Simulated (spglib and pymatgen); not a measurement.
Total pair distribution g(r) of the ideal crystal, all pairs weighted alike, broadened by a Gaussian of σ = 0.08 Å:

```tsv
r (Å)	g(r)
2.1	0.00
2.2	0.04
2.3	0.66
2.4	3.48
2.5	6.28
2.6	3.32
2.7	0.42
2.8	0.01
2.9	0.04
3.0	0.19
3.1	0.65
3.2	3.88
3.3	6.43
3.4	2.34
3.5	0.19
3.6	0.00
3.7	0.01
3.8	0.21
3.9	0.87
4.0	1.66
4.1	2.59
4.2	1.69
4.3	0.32
4.4	0.37
4.5	0.66
4.6	1.12
4.7	1.46
4.8	0.47
4.9	0.10
5.0	0.40
5.1	1.20
5.2	2.73
5.3	3.06
5.4	0.95
5.5	0.20
5.6	1.15
5.7	2.02
5.8	0.78
5.9	0.51
6.0	1.69
```

Problem. Which structure gives this pair distribution?
A) MoSeS, P3m1 (No. 156), a = b = 3.2499 Å, c = 35.6074 Å, α = β = 90.00°, γ = 120.00°
B) MoSeS, P3m1 (No. 156), a = b = 3.2502 Å, c = 35.5954 Å, α = β = 90.00°, γ = 120.00°
C) Mo2Se3S, P3m1 (No. 156), a = b = 3.2841 Å, c = 35.7324 Å, α = β = 90.00°, γ = 120.00°
D) Mo2SeS3, P3m1 (No. 156), a = b = 3.2173 Å, c = 13.0916 Å, α = β = 90.00°, γ = 120.00°

Solution. C, Mo2Se3S, P3m1 (No. 156), a = b = 3.2841 Å, c = 35.7324 Å, α = β = 90.00°, γ = 120.00°

Other candidates: MoSeS, DFT-relaxed, Materials Project mp-1027580; MoSeS, DFT-relaxed, Materials Project mp-1027687; Mo2SeS3, DFT-relaxed, Materials Project mp-1221485.

The structure is the DFT-relaxed one (GGA, GGA+U or r2SCAN) of Materials Project entry mp-1026980. (spglib and pymatgen; tolerance 0.01 Å.)
